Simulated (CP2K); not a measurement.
The C K edge of aminoethylene was computed by TDDFT (CP2K XAS_TDP, aug-cc-pVDZ, TDA) at these levels: BHandHLYP, PBEh(45%) and PBEh(45%) + GW2X. The first three lines of C1 (bonded to C and 2 H) with a strength over 0.0015, energy in eV and strength:

```
run           first          second           third
  1  287.44 (0.041)  289.34 (0.004)  289.78 (0.013)
  2  283.57 (0.045)  285.47 (0.005)  285.91 (0.017)
  3  281.45 (0.042)  283.36 (0.004)  283.80 (0.013)
```

Which run is which?

Run 1: PBEh(45%) + GW2X (45 % exact exchange). Run 2: BHandHLYP (50 % exact exchange). Run 3: PBEh(45%) (45 % exact exchange). Self-interaction lifts the core level, so the uncorrected lines rise with the share of exact exchange. The GW2X run keeps the spacings of its parent: 1.90 eV between the first two lines in run 1, 1.91 eV in run 3. Its shift is +5.99 eV, since the Kohn–Sham level at this share of exchange lies that far above the quasiparticle level.

Measured cost of this study's runs, whether or not they are used above (CP2K, core-level spectrum, C2H5N, 8 atoms, basis aug-cc-pVDZ), all on 2 threads of Arm Neoverse V2, shared host:

| level | runs | wall time |
| --- | --- | --- |
| PBEh(45%), all-electron | 2 | 14 to 43 s each |
| BHandHLYP, all-electron | 1 | 40 s |

[Banner, clock and machine lines of the logs are left out without a mark of their own.]

[Logs are printed without paths, hosts, clocks, repeated set-up lines and the standing remarks that a program may print on its own settings, such as how far it seeks lower states.]

[Hosts, paths, dates, database ids (printed as entryN), source tags and the programs' standing remarks are cut or masked in the printed files.]
